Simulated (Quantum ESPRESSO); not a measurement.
# Electric field gradients in Cs$_{2}$ScTlBr$_{6}$

```yaml
crystal:
  lattice:
    - [0.00000, 5.87767, 5.87767]
    - [5.87767, 0.00000, 5.87767]
    - [5.87767, 5.87767, 0.00000]
  atoms:
    - { symbol: Cs, position: [0.75000, 0.75000, 0.75000] }
    - { symbol: Cs, position: [0.25000, 0.25000, 0.25000] }
    - { symbol: Sc, position: [0.00000, 0.00000, 0.00000] }
    - { symbol: Tl, position: [0.50000, 0.50000, 0.50000] }
    - { symbol: Br, position: [0.77305, 0.22695, 0.22695] }
    - { symbol: Br, position: [0.22695, 0.77305, 0.77305] }
    - { symbol: Br, position: [0.22695, 0.77305, 0.22695] }
    - { symbol: Br, position: [0.77305, 0.22695, 0.77305] }
    - { symbol: Br, position: [0.22695, 0.22695, 0.77305] }
    - { symbol: Br, position: [0.77305, 0.77305, 0.22695] }
```
The cell comes from the Materials Project (a computed structure). It is Cs2ScTlBr6 in Fm-3m; whether this form has been observed was not checked. Stability against distortions was not tested. The run has no spin polarisation.

Principal values are ordered |Vxx| ≤ |Vyy| ≤ |Vzz|, η = (Vxx − Vyy)/Vzz, and C_Q = eQVzz/h is given by its size. Cores are frozen. Against all-electron runs on small test molecules, this scheme's |Vzz| missed by −5 % on Br. Static lattice: thermal averaging is not included.

Quadrupole moments taken as inputs (sizes, barn, from the tables of PySCF and pymatgen): ¹³³Cs 0.00343, ⁴⁵Sc 0.22, ⁷⁹Br 0.313.

**Question.** What do the calculations give at each independent site (field gradients by a PBE PAW density (pw.x of a modified build of Quantum ESPRESSO, JTH datasets) with the all-electron reconstruction of Petrilli and co-workers, 20 Ha, k-mesh 4×4×4 through Γ)?

**Answer.** 
```json
[
 {"site": "Cs (atoms 1, 2)", "site symmetry": "-43m", "Vzz (a.u.)": "0", "η_Q": "–", "∣C_Q∣ (MHz)": "0 (¹³³Cs)"},
 {"site": "Sc (atom 3)", "site symmetry": "m-3m", "Vzz (a.u.)": "0", "η_Q": "–", "∣C_Q∣ (MHz)": "0 (⁴⁵Sc)"},
 {"site": "Tl (atom 4)", "site symmetry": "m-3m", "Vzz (a.u.)": "0", "η_Q": "–", "∣C_Q∣ (MHz)": "–"},
 {"site": "Br (atoms 5, 6, 7, 8, 9, 10)", "site symmetry": "4mm", "Vzz (a.u.)": "1.504", "η_Q": "0.00", "∣C_Q∣ (MHz)": "111 (⁷⁹Br)"}
]
```
